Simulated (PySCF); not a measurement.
Gas-phase reaction: W2O6 + 2 F2O = 2 WO2F2 + 2 O2

Method: PySCF energies (xtb for GFN2) plus ideal-gas RRHO corrections (1 bar). † marks an energy on the PBE0/def2-TZVP geometry and frequencies; other levels use their own. Open shells (unrestricted): O2 (multiplicity 3); the rest are closed-shell singlets. GFN2 has no spin-polarisation term. W: scalar-relativistic def2 core potential, no spin-orbit coupling. W2O6, WO2F2: computed as isolated molecules; such fragments, hydroxides, amides, oligomers or adducts are transient or little studied in the gas. The harmonic model lacks anharmonicity and excited electronic states, which grow with temperature; levels with a mode under 35 cm⁻¹ are left out. Soft modes under 120 cm⁻¹ make the harmonic entropy rough for W2O6. Warning, point group unlike the PBE0 one: WO2F2 (GFN2-xTB).

ΔH° and ΔS° at 298 K: GFN2-xTB -469 kJ, 160 J/K; M06-2X/def2-TZVP† -911 kJ, 163 J/K; PBE/def2-TZVP† -858 kJ, 163 J/K.

Problem. With the heat capacities included, give log10 K (1 bar) at 600, 800, 1200, 2000, 2500 K from GFN2-xTB, M06-2X/def2-TZVP†, PBE/def2-TZVP†.

Solution. 
```tsv
T (K)	GFN2-xTB	M06-2X/def2-TZVP†	PBE/def2-TZVP†
600	49.1	87.8	83.2
800	38.8	67.9	64.5
1200	28.5	48.0	45.7
2000	20.1	32.0	30.6
2500	17.5	27.1	26.0
```
